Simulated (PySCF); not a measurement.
Gas-phase reaction: 2 AlH₃.NH₃ + 2 Al → 4 AlH₃ + N₂

Energies from PySCF, thermal terms from the rigid-rotor harmonic-oscillator model, ideal gas at 1 bar. † marks an energy on the PBE0/def2-TZVP geometry and frequencies; other levels use their own. MP2 freezes the core. 6-31G* has spherical d functions here. Open shells (unrestricted): Al (multiplicity 2); the rest are closed-shell singlets. Spin-orbit splitting is ignored; it lowers the true energy and changes the entropy of Al. B3LYP is the form with VWN-RPA correlation. Adducts (AlH₃.NH₃) have no counterpoise correction, and HF, PBE, BLYP, B3LYP and PBE0 lack dispersion. AlH₃.NH₃, AlH₃: computed as isolated molecules; such fragments, hydroxides, amides, oligomers or adducts are transient or little studied in the gas. MP2 isn't extrapolated to the basis-set limit.

MP2/def2-TZVPP† gives ΔH°(298 K) = -99 kJ.

Task: What do MP2/def2-SVP†, B3LYP/6-31G*, ωB97M-V/def2-TZVP† give?

Result: MP2/def2-SVP†: -109 kJ; B3LYP/6-31G*: -89 kJ; ωB97M-V/def2-TZVP†: -99 kJ. For scale, ΔH°(298 K) is -99 kJ at this level, -99 kJ at ωB97M-V/def2-TZVP†, and runs from -569 to 15 kJ over the 20 levels computed.
